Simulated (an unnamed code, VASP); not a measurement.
# Cross-check of TiTeS (1T-TiSTe, 1 layer) between VASP and the unnamed code

One calculation is typed for both programs; each brings its own data sets. How far apart do they land? Of the first pair: The structure shown is the start of the unnamed-code relaxation below; VASP solves that cell, so the two are compared at the walk's first step.

Program: the unnamed code. Level of theory: plane waves, with VASP 6.6.1 beside it; PBE. Results are calculated unless marked as measured.

## (1) Starting point

The cell holds 3 atoms: 1 Te, 1 Ti and 1 S. Its edges and angles: a = 3.580 Å, b = 3.580 Å, c = 18.372 Å, α = 90.0°, β = 90.0°, γ = 120.0°. Vacuum lies along c.

## (2) the unnamed code: relaxation, PBE

The unnamed code runs on its default PAW (the set named soft_2) files.

The two programs are compared at the cell with which this relaxation starts, whose forces are those of its first step.

Input file input.yaml:

```yaml
crystal:
  lattice:
    - [3.58, 0.0, 0.0]
    - [-1.79, 3.1003709455, 0.0]
    - [0.0, 0.0, 18.3717493294]
  atoms:
    - { symbol: Te, position: [0.6666666667, 0.3333333333, 0.4082354851] }
    - { symbol: Ti, position: [0.0, 0.0, 0.5142505601] }
    - { symbol: S, position: [0.3333333333, 0.6666666667, 0.5917645149] }
kpoints:
  mp_grid: { grid: [12, 12, 1] }
hamiltonian:
  xc: pbe
scf:
  occupations: { method: fermi_dirac, width: 0.05 }
  convergence: { dr2_threshold: 1.0e-08 }
efield:
  axis: 3
  dipole_correction: true
  ramp_position: 0.97
  ramp_width: 0.04
relax:
  f_tol: 0.01
  cell: { fix: [c, alpha, beta] }
output:
  write_potential: true
  write_density: true
  volumetric_format: npy
```

Started as:

```sh
dft run input.yaml --threads 2 --pin off --max-ram 4096MiB --backend cpu --events-out ev --progress --plain --runs-dir out
```

Numbers of over 12 decimals in the logs are rounded to 6 here.

The program printed:

```text
Warning: relax.cell: scf.convergence.dr2_threshold = 1e-8 eV is looser than the 3e-10 eV advised for a relaxation that steers and ends on the stress (1e-10 eV for each atom of the cell: 3). What an SCF threshold leaves in a stress goes as its square root, and in the free energy as the threshold itself, and one threshold admits the most on a small cell: [figures from the program's tests cut] Set scf.convergence.dr2_threshold to 3e-10 eV or tighter. The threshold is an SCF's pass mark: one that does not reach it within its budget of iterations ends unconverged, or closes short of it on a stop that the run arms, and scf.convergence.dr2_threshold's page says what that costs each kind of run
Engine: dft, aarch64-unknown-linux-gnu
Pseudopotentials: kind: paw
Pseudopotential: Te, paw, valence charge 16, recommended cutoff 420 eV (normal), Te.paw
Pseudopotential: Ti, paw, valence charge 12, recommended cutoff 420 eV (normal), Ti.paw
Pseudopotential: S, paw, valence charge 6, recommended cutoff 420 eV (normal), S.paw
Functional definition: PBE
  parameter kappa = 0.804
  parameter beta = 0.066725
  exchange = pbe_x(kappa = kappa, mu = beta*pi^2/3)
  correlation = pbe_c(beta = beta)
Crystal: 3 atoms, lattice volume = 203.914 Å³
Basis set: ecut = 420 eV, 3943 PW (Γ), exchange–correlation on 48×48×250 points (8 copies of the dense FFT grid, shifted against one another)
Bands: 21, of which v1, the nominal top of the filled ones, is band 17 counted from 1 (16 counted from 0)
Symmetry: 6 space group operations
Space group: P3m1 (ITA 156), of the structure as read, at distance tolerance 5.9e-5 Å
k-points: 19 of 144 (time reversal used)
Non-local potential: Te, projectors of the file, l = 0: 2, l = 1: 2, l = 2: 2, l = 3: 2
Non-local potential: Ti, projectors of the file, l = 0: 3, l = 1: 2, l = 2: 3, l = 3: 1
Non-local potential: S, projectors of the file, l = 0: 2, l = 1: 2, l = 2: 2
PAW form: soft (Blöchl's): semilocal exchange-correlation on the pseudo side does not see the compensation charge
PAW one-centre angular grid: Te, 590 points (default); XC on 64 Gauss nodes
PAW one-centre angular grid: Ti, 590 points (default); XC on 64 Gauss nodes
PAW one-centre angular grid: S, 110 points (default); XC on 64 Gauss nodes
Initial density: superposition of atomic densities (neutral atoms: chi_scale 0, normalization atom), corrected by the library's trained network
Initial wavefunctions: pseudopotential atomic-orbital guess
Functional: x = pbe(κ = 0.804, μ = 0.219515), c = pbe(β = 0.066725)
SCF iter   1: F=—  HF=-10384.637200 eV  |F-HF|=—  |Δ(HF+E_count)|=         —  Δρ=3.75e-3  dr2=3.67e-1  ethr=1.77e-3  p=-0.101 e·Å  D=-8.95e-2 V/Å  ΔV_dip=1.64 eV  dr2_dipole=1.23e-1  V_vac-E_F(+/−)=5.89/4.25 eV  ⟨swp⟩=8.6  Hψ=2261  notcnv=0
efield: sawtooth ramp at fractional position 0.9700 (set: `efield.ramp_position`, or a place that a band, a saddle search or an elastic batch's reference lends), width 0.0400; the density the first Hamiltonian is built on has a dipole p = -0.101 e·Å; the dipole correction subtracts the counter field D = -8.95e-2 V/Å, which shifts the + side's vacuum level by +1.64 eV against the − side's; the planar-averaged density in the ramp window peaks in size at 5.5e-5 e/Å³
preconditioner: auto → LDOS  [metal: Δε(μ)=0.094 eV  Ē_g=6.225 eV  σ=0.050 eV  W_gap=0.43  n_scr=10 (ndim 8)  ℏωp=10.4 eV  f_vac=0.619  D(μ)=1.10/eV (n_scr^D=4)  β→1.0]
SCF iter   2: F=—  HF=-10384.812343 eV  |F-HF|=—  |Δ(HF+E_count)|=   1.75e-1  Δρ=1.26e-2  dr2=2.49e0  ethr=1.08e-3  p=0.030 e·Å  D=2.62e-2 V/Å  ΔV_dip=-0.48 eV  dr2_dipole=6.36e-1  V_vac-E_F(+/−)=5.31/5.79 eV  ⟨swp⟩=3.1  Hψ=732  notcnv=0  recentre
SCF iter   3: F=—  HF=-10384.605570 eV  |F-HF|=—  |Δ(HF+E_count)|=   2.07e-1  Δρ=1.52e-3  dr2=3.24e-2  ethr=1.08e-3  p=-0.068 e·Å  D=-6.06e-2 V/Å  ΔV_dip=1.11 eV  dr2_dipole=8.77e-3  V_vac-E_F(+/−)=5.61/4.49 eV  ⟨swp⟩=2.9  Hψ=649  notcnv=0
SCF iter   4: F=—  HF=-10384.603205 eV  |F-HF|=—  |Δ(HF+E_count)|=   2.36e-3  Δρ=3.70e-4  dr2=3.77e-4  ethr=9.54e-5  p=-0.056 e·Å  D=-5.01e-2 V/Å  ΔV_dip=0.92 eV  dr2_dipole=7.04e-5  V_vac-E_F(+/−)=5.55/4.63 eV  ⟨swp⟩=1.6  Hψ=566  notcnv=0
SCF iter   5: F=—  HF=-10384.603367 eV  |F-HF|=—  |Δ(HF+E_count)|=   1.62e-4  Δρ=1.46e-4  dr2=1.26e-4  ethr=1.11e-6  p=-0.054 e·Å  D=-4.82e-2 V/Å  ΔV_dip=0.89 eV  dr2_dipole=1.59e-5  V_vac-E_F(+/−)=5.54/4.65 eV  ⟨swp⟩=2.4  Hψ=699  notcnv=0
SCF iter   6: F=—  HF=-10384.603361 eV  |F-HF|=—  |Δ(HF+E_count)|=   6.60e-6  Δρ=4.98e-5  dr2=9.14e-6  ethr=3.71e-7  p=-0.055 e·Å  D=-4.84e-2 V/Å  ΔV_dip=0.89 eV  dr2_dipole=7.25e-7  V_vac-E_F(+/−)=5.54/4.65 eV  ⟨swp⟩=2.4  Hψ=613  notcnv=0
[...]
SCF 5 converged in 5 iterations: F = -10384.772103 eV  dr2 = 4.32e-9
relax step   5: F+E_penalty+E_count = -10384.77210280 eV  Δ(F+E_penalty+E_count) = -3.244e-5 eV  max|allowed force component| = 5.387e-4 eV/Å  Δτ_max = 0.0017 Å  P = +0.008 GPa  Ω = 205.407 Å³  energy of the carried Pulay correction = -5.070e-5 eV  fix = [c, alpha, beta]  reactions: c +0.000 GPa  (5 SCF iters, accepted)
Basis set: ecut = 420 eV, 3961 PW (Γ), exchange–correlation on 50×50×250 points (8 copies of the dense FFT grid, shifted against one another)
Initial wavefunctions: pseudopotential atomic-orbital guess (no wavefunctions were taken with the density)
iter 1 solved again at ethr=4.07e-7 eV; its pass at ethr=3.10e-3 eV (dr2=1.38e-4 eV) is discarded
SCF iter   1: F=—  HF=-10384.771264 eV  |F-HF|=—  |Δ(HF+E_count)|=         —  Δρ=6.36e-5  dr2=1.85e-7  ethr=4.07e-7  p=-0.026 e·Å  D=-2.28e-2 V/Å  ΔV_dip=0.42 eV  dr2_dipole=8.66e-10  V_vac-E_F(+/−)=5.08/4.67 eV  ⟨swp⟩=4.1  Hψ=3364  notcnv=0
efield: sawtooth ramp at fractional position 0.9700 (set: `efield.ramp_position`, or a place that a band, a saddle search or an elastic batch's reference lends), width 0.0400; the density the first Hamiltonian is built on has a dipole p = -0.026 e·Å; the dipole correction subtracts the counter field D = -2.28e-2 V/Å, which shifts the + side's vacuum level by +0.42 eV against the − side's; the planar-averaged density in the ramp window peaks in size at 1.8e-6 e/Å³
eigensolver tolerance schedule: the retry pair's looser diagonalisation over-reported the residual by 746.70 of it (diagonalisation noise at 0.11 of the residual, at the tolerance the schedule requests for it); recorded, not acted on — ethr = c·dr2/N_el stays at c = 1.0e-1
preconditioner: auto → LDOS  [metal: Δε(μ)=0.039 eV  Ē_g=6.525 eV  σ=0.050 eV  W_gap=0.19  n_scr=16 (ndim 8)  ℏωp=10.4 eV  f_vac=0.631  D(μ)=1.33/eV (n_scr^D=6)  β→1.0]
SCF iter   2: F=—  HF=-10384.772154 eV  |F-HF|=—  |Δ(HF+E_count)|=   8.90e-4  Δρ=2.37e-6  dr2=4.00e-8  ethr=5.44e-10  p=-0.026 e·Å  D=-2.28e-2 V/Å  ΔV_dip=0.42 eV  dr2_dipole=8.33e-10  V_vac-E_F(+/−)=5.08/4.67 eV  ⟨swp⟩=3.1  Hψ=885  notcnv=0
SCF iter   3: F=—  HF=-10384.772154 eV  |F-HF|=—  |Δ(HF+E_count)|=   6.46e-7  Δρ=3.07e-6  dr2=1.34e-7  ethr=2.94e-11  p=-0.026 e·Å  D=-2.28e-2 V/Å  ΔV_dip=0.42 eV  dr2_dipole=2.46e-8  V_vac-E_F(+/−)=5.08/4.67 eV  ⟨swp⟩=12.6  Hψ=3143  notcnv=0  recentre
SCF iter   4: F=-10384.772154 eV  HF=-10384.772153 eV  |F-HF|=1.04e-6  |Δ(HF+E_count)|=   4.00e-7  Δρ=8.64e-7  dr2=3.57e-9  ethr=2.94e-11  p=-0.026 e·Å  D=-2.28e-2 V/Å  ΔV_dip=0.42 eV  dr2_dipole=5.19e-10  V_vac-E_F(+/−)=5.08/4.67 eV  ⟨swp⟩=7.2  Hψ=2584  notcnv=0
SCF 6 converged in 4 iterations: F = -10384.772154 eV  dr2 = 3.57e-9
relax step   6: F+E_penalty+E_count = -10384.77215436 eV  Δ(F+E_penalty+E_count) = -5.155e-5 eV  max|allowed force component| = 5.452e-4 eV/Å  Δτ_max = 0.0000 Å  P = +0.008 GPa  Ω = 205.407 Å³  fix = [c, alpha, beta]  reactions: c +0.001 GPa  stress off target by 1.16e-2 GPa on what of the cell is left free  SCF on the basis re-selected at this cell (its energy is not comparable with the rows above)  (4 SCF iters)
basis re-selected at this cell: Δ(F+E_penalty+E_count) = -5.155e-5 eV, ΔP = +0.000 GPa vs the last step (what re-selecting the basis moved, of the pressure what is left beyond the Pulay correction that the steps carried, after the strain that the cell walked since its last selection, with what the two solves' SCF thresholds leave and, on support functions, any second-order correction that the steps lacked; it is no measure of the basis error at this ecutwfc). The dense FFT grid was sized anew with the basis: this SCF ran on 25×25×125 points, the steps before it on 24×24×125, so part of this shift can come from that change (see relax.cell in the input reference). [rest of the remark cut]
WARN: The input density's exchange-correlation potential varies sharply where the density is thin. Do not read a vacuum level from v_tot or v_xc, or from such a field of the output density. On a cell that repeats whose density bears no net charge and no dipole along the vacuum's axis use v_es (v_loc + v_h of the components); under efield.dipole_correction with no amplitude use v_es + v_field, which holds any external [...]
SCF converged after 4 iterations
Free energy (F): -10384.772154 eV
Harris-Foulkes:  -10384.772153 eV  (|F-HF|=1.04e-6)
Internal energy: -10384.761541 eV  (E = F + TS)
E sigma→0 (E₀):  -10384.766848 eV
Entropy (-TS):   -0.010613 eV (-3.538 meV/atom)
Fermi energy:    -0.027894 eV
Dipole field:    D = -0.022766 V/Å  (p = -0.025843 e·Å, saw-weighted, corrected)
Work function:   Φ+ = 5.0845 eV   Φ− = 4.6662 eV
Levels:          The Fermi level and band energies are counted from a zero that moves with the ramp; work functions are not
--- Per-component energies (eV) ---
  E_band       = -770.287849
  E_kinetic    = 559.016965
  E_local      = -18316.509691  (includes V_loc(G=0)·N_el)
  E_nonlocal   = -274.476235
  E_hartree    = 9065.333777
  E_xc         = -319.213627
  E_vxc        = -313.918970  (∫ρ·V_xc dr)
  E_paw        = -6309.754036  (= ΣΔE_a)
  E_vpaw       = -554.931021  (= ΣTr[D̂ρ^β])
  E_aug_tail   = -0.000072  (compensation charges beyond the density's cutoff)
  E_efield     = 0.000294  (sawtooth field / dipole correction)
  E_vefield    = -0.138982  (∫n·V_field dr)
  E_ewald      = 5210.841085
  E_smearing   = -0.010613  (= −TS)
  E_closure    = -0.000000  (closes the sum)
  Σ components = -10384.772154   (vs F -10384.772154, Δ=0.00e0)
--- Forces (eV/Å), atoms counted from 1 ---
  atom   1  Te     0.00000000     0.00000000     0.00003329
  atom   2  Ti     0.00000000    -0.00000000    -0.00054704
  atom   3  S      0.00000000    -0.00000000     0.00050827
  max |Σ_I F_I| component: 5.48e-6 eV/Å
--- Stress (GPa, compression-positive) ---
        0.011594      -0.000000       0.000000
       -0.000000       0.011594       0.000000
        0.000000       0.000000       0.000510
  P = ⅓ Tr σ = 0.0079 GPa (0.079 kbar)
--- Band table (eV; the first three rows and the last of 19) ---
  k-point 0: bands = [... 13 lower, -3.1607, -2.1117, 0.1663, 0.1663, 0.8699, 0.8699, 1.0055, 3.3432]
  k-point 1: bands = [... 13 lower, -3.1475, -1.9476, -0.2439, -0.0457, 0.5294, 1.0390, 1.3020, 2.9189]
  k-point 2: bands = [... 13 lower, -3.1187, -1.7696, -1.2706, -0.3854, 0.3671, 1.2301, 1.3226, 2.4342]
  k-point 18: bands = [... 13 lower, -4.1862, -3.1774, -2.6012, -2.3265, 0.7656, 0.8568, 1.0288, 2.1551]
--- Relaxed structure (5 steps of the walk, 5 accepted, 1 SCFs on fresh bases) ---
  F+E_penalty+E_count = -10384.77215436 eV   max|allowed force component| = 5.452e-4 eV/Å   (the final SCF, on the basis selected at the relaxed cell)
  cell:  # Å, volume = 205.4065 Å³
    - [3.593077, 0.0, 0]
    - [-1.796539, 3.111696, 0]
    - [0, 0, 18.3717493294]
  atoms:
    - { symbol: Te, position: [0.666667, 0.333333, 0.413773] }
    - { symbol: Ti, position: [0, 0, 0.517178] }
    - { symbol: S, position: [0.333333, 0.666667, 0.583299] }
```

Elapsed: 19 s, on 2 threads of Arm Neoverse V2, shared host; peak memory 0.46 GiB.

## (3) VASP: single point, PBE, start cell, pair 1

The same cell, functional, mesh and smearing now go to VASP, with its own data sets.

Lines of VASP's logs that name or quote its potential files are left out.

Input file INCAR:

```
SYSTEM = TiTeS
PREC = Accurate
ENCUT = 400
EDIFF = 1E-06
NELM = 120
ISMEAR = -1
SIGMA = 0.05
LREAL = .FALSE.
ALGO = Normal
GGA = PE
NBANDS = 18
LASPH = .TRUE.
LORBIT = 11
LWAVE = .FALSE.
LCHARG = .FALSE.
ISIF = 2
LDIPOL = .TRUE.
IDIPOL = 3
DIPOL = 0.5 0.5 0.505
LVHAR = .TRUE.
GGA_COMPAT = .FALSE.
NELMDL = -8
```

Input file POSCAR:

```
TiTeS
1.0
    3.5800000000      0.0000000000      0.0000000000
   -1.7900000000      3.1003710000      0.0000000000
    0.0000000000      0.0000000000     18.3717490000
Te Ti S
1 1 1
Direct
    0.6666666667      0.3333333333      0.4082354924
    0.0000000000      0.0000000000      0.5142505485
    0.3333333333      0.6666666667      0.5917645076
```

Input file KPOINTS:

```
Automatic mesh
0
Gamma
12 12 1
0 0 0
```

PAW data sets: Te, Ti_sv and S (PBE family, release 64).

Started as:

```sh
mpirun -np 1 vasp_std
```

The program printed:

```text
[banner, memory and clock lines left out]
running    1 mpi-ranks, on    1 nodes
 distrk:  each k-point on    1 cores,    1 groups
 distr:  one band on    1 cores,    1 groups

 POSCAR found type information on POSCAR TeTiS
 POSCAR found :  3 types and       3 ions
 LDA part: xc-table for (Slater+PW92), standard interpolation
 POSCAR, INCAR and KPOINTS ok, starting setup
 FFT: planning ... GRIDC
 FFT: planning ... GRID_SOFT
 FFT: planning ... GRID
 WAVECAR not read
 entering main loop
       N       E                     dE             d eps       ncg     rms          rms(c)
DAV:   1     0.141843691892E+03    0.14184E+03   -0.10069E+04   836   0.888E+02
DAV:   2    -0.171490598372E+01   -0.14356E+03   -0.14060E+03   898   0.233E+02
DAV:   3    -0.200914207362E+02   -0.18377E+02   -0.18273E+02  1146   0.760E+01
DAV:   4    -0.211166553484E+02   -0.10252E+01   -0.10219E+01   982   0.166E+01
DAV:   5    -0.211962746324E+02   -0.79619E-01   -0.79592E-01  1062   0.378E+00
DAV:   6    -0.211970747778E+02   -0.80015E-03   -0.80009E-03  1006   0.474E-01
DAV:   7    -0.211971018122E+02   -0.27034E-04   -0.27033E-04  1072   0.753E-02
DAV:   8    -0.211971020545E+02   -0.24235E-06   -0.24232E-06  1008   0.785E-03    0.128E+01
DAV:   9    -0.204279876130E+02    0.76911E+00   -0.44923E+01   848   0.432E+01    0.147E+01
DAV:  10    -0.184690828347E+02    0.19589E+01   -0.36204E+01   958   0.377E+01    0.642E+00
DAV:  11    -0.180294929457E+02    0.43959E+00   -0.20513E+00   790   0.984E+00    0.251E+00
DAV:  12    -0.180680506349E+02   -0.38558E-01   -0.97939E-01   944   0.638E+00    0.237E+00
DAV:  13    -0.180019464019E+02    0.66104E-01   -0.58789E-01   796   0.544E+00    0.842E-01
DAV:  14    -0.180002109166E+02    0.17355E-02   -0.41580E-02   760   0.158E+00    0.446E-01
[...]
DAV:  21    -0.179987562035E+02   -0.52075E-04   -0.16542E-05   852   0.222E-02    0.158E-02
DAV:  22    -0.179987887792E+02   -0.32576E-04   -0.36211E-05   894   0.426E-02    0.982E-03
DAV:  23    -0.179988080946E+02   -0.19315E-04   -0.23530E-06   740   0.103E-02    0.893E-03
DAV:  24    -0.179988311671E+02   -0.23072E-04   -0.11755E-06   620   0.629E-03    0.359E-03
DAV:  25    -0.179988415918E+02   -0.10425E-04   -0.31032E-07   598   0.244E-03    0.301E-03
DAV:  26    -0.179988477283E+02   -0.61365E-05   -0.23596E-07   584   0.195E-03    0.217E-03
DAV:  27    -0.179988525006E+02   -0.47723E-05   -0.55497E-07   602   0.436E-03    0.622E-04
DAV:  28    -0.179988530846E+02   -0.58401E-06   -0.64141E-08   462   0.126E-03
   1 F= -.17998853E+02 E0= -.17993470E+02  d E =-.107664E-01
```

Hardware: 1 MPI rank of Intel Xeon Platinum 8259CL at 2.50GHz (Skylake/Cascade Lake), shared host.

(Continued in part 2 of 2.)

[Lines on the potential files, build, host, timing and source positions are cut from VASP's logs without a mark.]

[Logs are printed without paths, hosts, clocks, repeated set-up lines and the standing remarks that a program may print on its own settings, such as how far it seeks lower states.]

[Hosts, paths, dates, database ids (printed as entryN), source tags and the programs' standing remarks are cut or masked in the printed files.]

[VASP runs that did not converge can be left out without a line of their own.]
